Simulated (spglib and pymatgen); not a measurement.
Space group F-43m (No. 216); a = b = c = 7.3351 Å, α = β = γ = 90.00°

| atom | site | symmetry | x | y | z |
|---|---|---|---|---|---|
| Ce | 4c | -43m | 0.2500 | 0.2500 | 0.2500 |
| Dy | 4a | -43m | 0.0000 | 0.0000 | 0.0000 |
| Fe | 16e | .3m | 0.6248 | 0.6248 | 0.6248 |

All Fe atoms are moved by 0.15 Å along [110], the rest is kept.

Task: What space group results, and how do the sites split?

Result: Monoclinic, point group m (order 2, from 24), Pearson symbol mS12. Geometry alone; nothing is said of energy. Sites in one of the equivalent settings:

Space group Cm (No. 8); a = 8.984 Å, b = c = 5.187 Å, α = γ = 90.00°, β = 125.26°

```tsv
atom	site	symmetry	x	y	z
Ce	2a	m	0.7500	0.5000	0.7500
Dy	2a	m	0.0000	0.0000	0.0000
Fe	4b	1	0.3752	0.2495	0.3463
Fe	2a	m	0.1248	0.5000	0.8454
Fe	2a	m	0.1248	0.5000	0.3463
```

Structure: Materials Project mp-1226639, relaxed with DFT. Worked out with spglib and pymatgen to 0.01 Å.
